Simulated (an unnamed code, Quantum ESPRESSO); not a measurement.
An unnamed-code input for a self-consistent single point of LuAl2 (P1, 6 atoms in the cell) (DFT, LDA (PW92) with spin-orbit coupling, plane waves, PAW files made with PBE):

Input for the unnamed code:
```yaml
crystal:
  lattice:
    - [0.000000, 3.856165, 3.856165]
    - [3.856165, 0.000000, 3.856165]
    - [3.856165, 3.856165, 0.000000]
  atoms:
    - { symbol: Lu, position: [0.507688, 0.495093, 0.501364] }
    - { symbol: Lu, position: [0.741963, 0.756570, 0.750522] }
    - { symbol: Al, position: [0.116921, 0.140566, 0.116533] }
    - { symbol: Al, position: [0.626242, 0.122736, 0.131398] }
    - { symbol: Al, position: [0.120808, 0.124334, 0.636399] }
    - { symbol: Al, position: [0.136377, 0.610700, 0.113784] }
kpoints:
  mp_grid: { grid: [4, 4, 4] }
hamiltonian:
  xc: lda
  pseudopotentials: { paw: { folder: ./paw }, kind: paw_fr }
magnetization:
  noncollinear: true
  spin_orbit: true
scf:
  occupations: { method: fermi_dirac, width: 0.05 eV }
output:
  forces: true
  eigenvalues: true
  stress: true
```

Task: Translate this input to Quantum ESPRESSO.

Result: This is the input that was run; spellings and numerical settings could be chosen otherwise.

```fortran
&CONTROL
   calculation = 'scf'
   prefix = 'pwscf'
   outdir = './work'
   pseudo_dir = './'
   tprnfor = .true.
   tstress = .true.
/
&SYSTEM
   ibrav = 0
   nat = 6
   ntyp = 2
   ecutwfc = 55
   ecutrho = 385
   occupations = 'smearing'
   smearing = 'fd'
   degauss = 0.0036749
   noncolin = .true.
   lspinorb = .true.
/
&ELECTRONS
   conv_thr = 1.0d-10
   mixing_beta = 0.5
/
ATOMIC_SPECIES
Lu   174.9668  Lu.rel-pz-spdn-rrkjus_psl.1.0.0.UPF
Al    26.9815  Al.rel-pz-n-rrkjus_psl.1.0.0.UPF
ATOMIC_POSITIONS {angstrom}
Lu    3.84250261    3.89107101    3.86688900
Lu    5.81159542    5.75526842    5.77859051
Al    0.99141616    0.90023714    0.99291236
Al    0.97998264    2.92158485    2.88818275
Al    2.93351197    2.91991513    0.94530800
Al    2.79372984    0.96466209    2.88085218
K_POINTS {automatic}
4 4 4  0 0 0
CELL_PARAMETERS {angstrom}
   0.00000000     3.85616500     3.85616500
   3.85616500     0.00000000     3.85616500
   3.85616500     3.85616500     0.00000000
```

Basis settings and potentials, where a program has them, do not carry over. This input uses DFT, LDA (PZ), spin-orbit coupling, plane waves, PSlibrary fully relativistic ultrasoft (LDA) pseudopotentials. LDA parametrisations can differ slightly between programs.

The starting cell comes from a database of computed structures (which also holds hypothetical and non-ambient phases and stackings), without a prior relaxation at this level. Its atoms were displaced at random from the sites of space group no. 227.
